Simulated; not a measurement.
The slab is alpha-Al2O3(0001), fully hydroxylated, (sqrt3 x sqrt3)R30 cell, 3 oxygen layers, lowest OH layer fixed; cell 8.3 x 8.3 Å at 120°; about 4 Å thick over its heavy atoms, 18 atoms held. Calculation: PBE-D3(BJ) (plane waves to 420 eV, PAW). k mesh 1 x 1 x 1. The slab states are spin-polarised. Slab thickness, cell and mesh are as stated and are not converged limits. No zero-point or entropy terms are included.

Input file (H placed on the surface):

Input for a build of the program from before 0.2:
```yaml
crystal:
  lattice:
    - [7.1697, 4.13942823, 0.0]
    - [-7.1697, 4.13942823, 0.0]
    - [0.0, 0.0, 21.0]
  symmetry: { detect: false }
  atoms:
    - { symbol: O, position: [0.208018537, 0.098712026, 0.295424437] }
    - { symbol: O, position: [0.223029557, 0.458040333, 0.295213946] }
    - { symbol: O, position: [0.556266641, 0.127681766, 0.294958424] }
    - { symbol: O, position: [0.23121, 0.777106822, 0.294251956] }
    - { symbol: O, position: [0.564275336, 0.445061118, 0.29415662] }
    - { symbol: O, position: [0.900047644, 0.117374338, 0.29596622] }
    - { symbol: O, position: [0.539722286, 0.761327397, 0.296836096] }
    - { symbol: O, position: [0.876086465, 0.436180478, 0.294732837] }
    - { symbol: O, position: [0.883241545, 0.79362992, 0.297325421] }
    - { symbol: Al, position: [0.000397922, 0.33967, 0.252729842] }
    - { symbol: Al, position: [0.335709959, 0.002911597, 0.252810184] }
    - { symbol: Al, position: [0.66554509, 0.667571099, 0.251627989] }
    - { symbol: Al, position: [-0.001323372, 0.001586607, 0.237031948] }
    - { symbol: Al, position: [0.331964749, 0.666659343, 0.236766747] }
    - { symbol: Al, position: [0.666399085, 0.334506913, 0.237744591] }
    - { symbol: O, position: [0.102770481, 0.229304367, 0.192014762] }
    - { symbol: O, position: [0.103678641, 0.541497384, 0.191553711] }
    - { symbol: O, position: [0.434858779, 0.206582511, 0.192332596] }
    - { symbol: O, position: [0.124495464, 0.897534609, 0.192230619] }
    - { symbol: O, position: [0.459244619, 0.564311344, 0.191237065] }
    - { symbol: O, position: [0.792668637, 0.231395501, 0.19194619] }
    - { symbol: O, position: [0.435327311, 0.895052205, 0.191890348] }
    - { symbol: O, position: [0.770240292, 0.565929778, 0.192008329] }
    - { symbol: O, position: [0.767827181, 0.87473542, 0.192915238] }
    - { symbol: Al, position: [-0.000755036, 0.668111875, 0.147748649] }
    - { symbol: Al, position: [0.332200768, 0.333151993, 0.147492381] }
    - { symbol: Al, position: [0.665717655, 0.001409532, 0.148014258] }
    - { symbol: Al, position: [-0.005017865, 0.330601478, 0.13115619] }
    - { symbol: Al, position: [0.327797, -0.003063697, 0.131475552] }
    - { symbol: Al, position: [0.661314565, 0.663607548, 0.130477619] }
    - { symbol: O, position: [0.23306363, 0.124205519, 0.088173333] }
    - { symbol: O, position: [0.22080842, 0.43602384, 0.090422381] }
    - { symbol: O, position: [0.554097096, 0.103682155, 0.090883333] }
    - { symbol: O, position: [0.20515055, 0.777383698, 0.087741429] }
    - { symbol: O, position: [0.539215809, 0.442808706, 0.087814762] }
    - { symbol: O, position: [0.872210475, 0.110369673, 0.087990952] }
    - { symbol: O, position: [0.567263765, 0.792073729, 0.088082857] }
    - { symbol: O, position: [0.899314846, 0.458027205, 0.088445238] }
    - { symbol: O, position: [0.887987175, 0.771234731, 0.090707143] }
    - { symbol: H, position: [0.30653491, 0.178304998, 0.050115714] }
    - { symbol: H, position: [0.225142831, 0.395614399, 0.047711905] }
    - { symbol: H, position: [0.559249365, 0.064539684, 0.048055238] }
    - { symbol: H, position: [0.276346286, 0.71218879, 0.087323333] }
    - { symbol: H, position: [0.611080646, 0.378229899, 0.087527143] }
    - { symbol: H, position: [0.943776251, 0.045529463, 0.087706667] }
    - { symbol: H, position: [0.640888038, 0.847684696, 0.050162857] }
    - { symbol: H, position: [0.970977031, 0.511800217, 0.050038571] }
    - { symbol: H, position: [0.896241728, 0.735855659, 0.047619048] }
    - { symbol: H, position: [0.177562788, 0.038635452, 0.336751862] }
    - { symbol: H, position: [0.286729927, 0.385381587, 0.295017782] }
    - { symbol: H, position: [0.626330003, 0.06225684, 0.299159448] }
    - { symbol: H, position: [0.272210439, 0.789455236, 0.338427764] }
    - { symbol: H, position: [0.619407401, 0.43935679, 0.334134572] }
    - { symbol: H, position: [0.963941342, 0.149068716, 0.336585703] }
    - { symbol: H, position: [0.475808682, 0.679404287, 0.33247592] }
    - { symbol: H, position: [0.94900738, 0.57197122, 0.296870134] }
    - { symbol: H, position: [0.850050025, 0.844396019, 0.333218333] }
    - { symbol: H, position: [0.348800123, 0.984963268, 0.40719385], spin: 1.0 }
basis:
  ecutwfc: 420
  ecutrho_ratio: 4
  xc_grid: 2
kpoints:
  mp_grid: { grid: [1, 1, 1], shift: [0.0, 0.0, 0.0] }
hamiltonian:
  xc: pbe
  dispersion: d3bj
  pseudopotentials: { kind: paw }
scf:
  n_bands: 123
  occupations: { method: fermi_dirac, width: 0.01 }
  lower_state_search: "off"
output:
  forces: true
magnetization:
  spin_polarized: true
efield:
  axis: 3
  dipole_correction: true
  ramp_position: 0.758
  ramp_width: 0.04
relax:
  f_tol: 0.03
  max_steps: 90
  adjacent_minimum: "off"
  escape_saddle: false
  constraints:
    - { sites: [30, 31, 32, 33, 34, 35, 36, 37, 38, 39, 40, 41, 42, 43, 44, 45, 46, 47] }
```

Output, shortened:

```
Relaxation: its limit of steps is 90 (relax.max_steps)
WARN dft: RAYON_NUM_THREADS=8 ignored (pool sized by the plan → 8); use --threads N
Pseudopotential: O, paw, valence charge 6
Pseudopotential: Al, paw, valence charge 3
Pseudopotential: H, paw, valence charge 1
Basis set: ecut = 420 eV, 24353 PW (Γ), exchange–correlation on 120×120×288 points (8 copies of the dense FFT grid, shifted against one another)
Bands: 123, of which v1, the nominal top of the filled ones, is band 109 counted from 1 (108 counted from 0)
Symmetry: 1 space group operations
k-points: 1
Starting moments: Σ|m| = 1 μB on 1 of 58 sites
Initial wavefunctions: pseudopotential atomic-orbital guess
Eigensolver: davidson, one band per worker (no LLC map)
Functional: x = pbe(κ = 0.804, μ = 0.219515), c = pbe(β = 0.066725)
SCF 1 converged in 10 iterations: F = -22121.459092 eV  dr2 = 3.95e-6
relax step   1: F+E_penalty+E_count = -22121.45909174 eV  Δ(F+E_penalty+E_count) = +0.000e0 eV  max|allowed force component| = 4.505e-1 eV/Å  Δτ_max = 0.0000 Å  (10 SCF iters, accepted)
[...]
relax step   2: F+E_penalty+E_count = -22121.47752863 eV  Δ(F+E_penalty+E_count) = -1.844e-2 eV  max|allowed force component| = 1.872e-1 eV/Å  Δτ_max = 0.0602 Å  (6 SCF iters, accepted)
relax step   3: F+E_penalty+E_count = -22121.49657381 eV  Δ(F+E_penalty+E_count) = -1.905e-2 eV  max|allowed force component| = 7.106e-2 eV/Å  Δτ_max = 0.1931 Å  (8 SCF iters, accepted)
relax step   4: F+E_penalty+E_count = -22121.50293069 eV  Δ(F+E_penalty+E_count) = -6.357e-3 eV  max|allowed force component| = 5.648e-2 eV/Å  Δτ_max = 0.1955 Å  (10 SCF iters, accepted)
relax step   5: F+E_penalty+E_count = -22121.50594697 eV  Δ(F+E_penalty+E_count) = -3.016e-3 eV  max|allowed force component| = 3.344e-2 eV/Å  Δτ_max = 0.1957 Å  (10 SCF iters, accepted)
relax step   6: F+E_penalty+E_count = -22121.50680288 eV  Δ(F+E_penalty+E_count) = -8.559e-4 eV  max|allowed force component| = 4.543e-2 eV/Å  Δτ_max = 0.0910 Å  (9 SCF iters, accepted)
relax step   7: F+E_penalty+E_count = -22121.50698072 eV  Δ(F+E_penalty+E_count) = -1.778e-4 eV  max|allowed force component| = 1.204e-1 eV/Å  Δτ_max = 0.0817 Å  (8 SCF iters, accepted)
relax step   8: F+E_penalty+E_count = -22121.50737303 eV  Δ(F+E_penalty+E_count) = -3.923e-4 eV  max|allowed force component| = 2.622e-2 eV/Å  Δτ_max = 0.0293 Å  (4 SCF iters, accepted)
relax step   9: F+E_penalty+E_count = -22121.50737513 eV  Δ(F+E_penalty+E_count) = -2.100e-6 eV  max|allowed force component| = 2.511e-2 eV/Å  Δτ_max = 0.0000 Å  (4 SCF iters, accepted)
[...]
  atom  56  H     -0.00223656     0.00549178     0.00057001
  atom  57  H      0.00420337     0.00013117    -0.00093850
  atom  58  H     -0.00214611    -0.00087643    -0.00034557
  max |Σ_I F_I| component: 2.68e-4 eV/Å
--- Relaxed structure (9 steps of the walk, 9 accepted, 0 SCFs on fresh bases) ---
  atoms:
    - { symbol: O, position: [0.207047, 0.096223, 0.295914] }
    - { symbol: O, position: [0.222684, 0.458681, 0.295141] }
[... 42 such lines left out]
    - { symbol: H, position: [0.943776, 0.045529, 0.087706667] }
    - { symbol: H, position: [0.640888, 0.847684696, 0.050162857] }
    - { symbol: H, position: [0.970977, 0.511800217, 0.050038571] }
    - { symbol: H, position: [0.896241728, 0.735856, 0.047619048] }
    - { symbol: H, position: [0.162530, 0.024386, 0.334744] }
    - { symbol: H, position: [0.286588, 0.386241, 0.295578] }
    - { symbol: H, position: [0.626758, 0.062591, 0.299576] }
    - { symbol: H, position: [0.276304, 0.777522, 0.335627] }
    - { symbol: H, position: [0.617955, 0.438788, 0.334168] }
    - { symbol: H, position: [0.963655, 0.148737, 0.336536] }
    - { symbol: H, position: [0.474818, 0.677229, 0.331856] }
    - { symbol: H, position: [0.948495, 0.571114, 0.297179] }
    - { symbol: H, position: [0.845551, 0.843451, 0.333126] }
    - { symbol: H, position: [0.451881, 1.060781, 0.400220] }
```

The cell's magnetic moment is 1.0 μB.
